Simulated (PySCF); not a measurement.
# From computed data to an observable: oscillator strength and radiative lifetime

CH8OSi2, SMILES O[SiH2]C[SiH3].

Coordinates come from a r2SCAN-D4/def2-SVP optimisation. The values are those of a single conformer.

TDDFT-M06-2X/def2-SVPD (PySCF) puts the first singlet state with f over 0.02 at 7.19 eV (vertical), with the transition dipole (-0.269, -0.246, -0.201) in atomic units.

**Question.** Find the oscillator strength, the wavelength and the radiative lifetime that this transition would have in vacuum if emission retraced absorption.

**Answer.** 
|μ|² = 0.1733 au, so |μ| = 1.06 D. ΔE = 7.19/27.211 = 0.2642 hartree. f = (2/3) ΔE |μ|² = 0.031 (the program prints 0.030).
λ = 1239.84/7.19 = 172 nm; ν = 57991 cm⁻¹.
Einstein's coefficient A = 0.6670 ν² f s⁻¹ (ν in cm⁻¹) = 6.8e7 s⁻¹, so τ = 1/A = 15 ns. This state is S1. The figure is the radiative limit of this one transition; relaxation, internal conversion, crossing to triplets and a medium change what is measured.
